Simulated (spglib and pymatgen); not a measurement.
## Ba(AsRu)$_{2}$ in I4/mmm

Space group I4/mmm (No. 139); a = b = 4.171 Å, c = 12.425 Å, α = β = γ = 90.00°

```csv
atom,site,symmetry,x,y,z
Ba,2a,4/mmm,0.0000,0.0000,0.0000
As,4e,4mm,0.0000,0.0000,0.3486
Ru,4d,-4m2,0.0000,0.5000,0.2500
```

Task: How many optical modes are there at Γ, of which symmetry, and which show in IR and Raman spectra?

Result: Point group 4/mmm, 5 atoms in the primitive cell, 15 modes. Γ = A1g + B1g + 2Eg + 3A2u + 3Eu. Acoustic: A2u + Eu. IR active: 2A2u + 2Eu. Raman active: A1g + B1g + 2Eg. Silent: none. (Labels as in phonopy's character tables, standard setting.)

Coordinates from mp-4109 of the Materials Project (computed, not measured). By spglib and pymatgen, symprec 0.01 Å.
